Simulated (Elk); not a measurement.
Band structure of TiAu₄ (P1, 5 atoms in the cell).

```
CELL_PARAMETERS angstrom
     -3.27483     3.27483     1.98183
      3.27483    -3.27483     1.98183
      3.27483     3.27483    -1.98183
ATOMIC_POSITIONS crystal
  Ti 0.00165 0.00838 0.00351
  Au 0.77043 0.58874 0.38596
  Au 0.20975 0.39311 0.59471
  Au 0.61094 0.21606 0.82646
  Au 0.40723 0.79371 0.18935
```

Method of the run: PBEsol, all-electron FP-LAPW, Elk's shipped species files, default APW+lo basis (Elk 10.2.4).

Settings: xctype = 22; rgkmax = 7; stype = 0; swidth = 0.00999582 Ha; ngridk = 5 5 4; rmtscf = 0.86.

The starting cell comes from a database of computed structures (which also holds hypothetical and non-ambient phases and stackings), without a prior relaxation at this level. Its atoms were displaced at random from the sites of space group no. 87. Spin-orbit coupling is off. Spin polarisation is off. Values depend on the basis (sphere radii, cutoffs, local orbitals), which need not be converged.

Levels in eV from the Fermi level, bands 65 to 72:
```tsv
point	65	66	67	68	69	70	71	72
Γ	-2.70	-2.52	-0.39	0.31	0.60	0.64	1.10	1.18
X	-2.98	-2.75	-0.28	0.21	0.32	0.54	0.89	1.13
M	-2.71	-2.61	-2.30	-2.28	0.86	1.00	1.03	1.06
Z	-2.74	-2.13	-1.99	-1.98	-0.82	0.64	0.99	1.06
P	-2.58	-2.46	-2.39	-1.91	0.51	0.75	0.79	0.82
N	-2.90	-2.25	-1.73	-1.26	0.24	0.43	0.71	1.14
Z1	-2.74	-2.13	-1.99	-1.98	-0.82	0.64	0.99	1.06
```

Bands cross the Fermi level along this path, so the cell is metallic at this level.
